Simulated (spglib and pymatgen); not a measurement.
**Tb2Se3 in Pnma**

Space group Pnma (No. 62); a = 11.1522 Å, b = 4.0335 Å, c = 11.0073 Å, α = 90.00°, β = 90.00°, γ = 90.00°

| atom | site | symmetry | x | y | z |
|---|---|---|---|---|---|
| Tb | 4c | .m. | 0.4876 | 0.2500 | 0.1873 |
| Tb | 4c | .m. | 0.1933 | 0.7500 | 0.0023 |
| Se | 4c | .m. | 0.2264 | 0.2500 | 0.1954 |
| Se | 4c | .m. | 0.0454 | 0.2500 | 0.8741 |
| Se | 4c | .m. | 0.1186 | 0.7500 | 0.4442 |

### Question
Generate every atomic position in the conventional cell.

### Answer
20 atoms, in fractional coordinates:

```json
[
 {"atom": "Tb", "x": "0.0124", "y": "0.7500", "z": "0.6873"},
 {"atom": "Tb", "x": "0.4876", "y": "0.2500", "z": "0.1873"},
 {"atom": "Tb", "x": "0.5124", "y": "0.7500", "z": "0.8127"},
 {"atom": "Tb", "x": "0.9876", "y": "0.2500", "z": "0.3127"},
 {"atom": "Tb", "x": "0.1933", "y": "0.7500", "z": "0.0023"},
 {"atom": "Tb", "x": "0.3067", "y": "0.2500", "z": "0.5023"},
 {"atom": "Tb", "x": "0.6933", "y": "0.7500", "z": "0.4977"},
 {"atom": "Tb", "x": "0.8067", "y": "0.2500", "z": "0.9977"},
 {"atom": "Se", "x": "0.2264", "y": "0.2500", "z": "0.1954"},
 {"atom": "Se", "x": "0.2736", "y": "0.7500", "z": "0.6954"},
 {"atom": "Se", "x": "0.7264", "y": "0.2500", "z": "0.3046"},
 {"atom": "Se", "x": "0.7736", "y": "0.7500", "z": "0.8046"},
 {"atom": "Se", "x": "0.0454", "y": "0.2500", "z": "0.8741"},
 {"atom": "Se", "x": "0.4546", "y": "0.7500", "z": "0.3741"},
 {"atom": "Se", "x": "0.5454", "y": "0.2500", "z": "0.6259"},
 {"atom": "Se", "x": "0.9546", "y": "0.7500", "z": "0.1259"},
 {"atom": "Se", "x": "0.1186", "y": "0.7500", "z": "0.4442"},
 {"atom": "Se", "x": "0.3814", "y": "0.2500", "z": "0.9442"},
 {"atom": "Se", "x": "0.6186", "y": "0.7500", "z": "0.0558"},
 {"atom": "Se", "x": "0.8814", "y": "0.2500", "z": "0.5558"}
]
```

Structure: Materials Project mp-15257, relaxed with DFT. (spglib and pymatgen; tolerance 0.01 Å.)
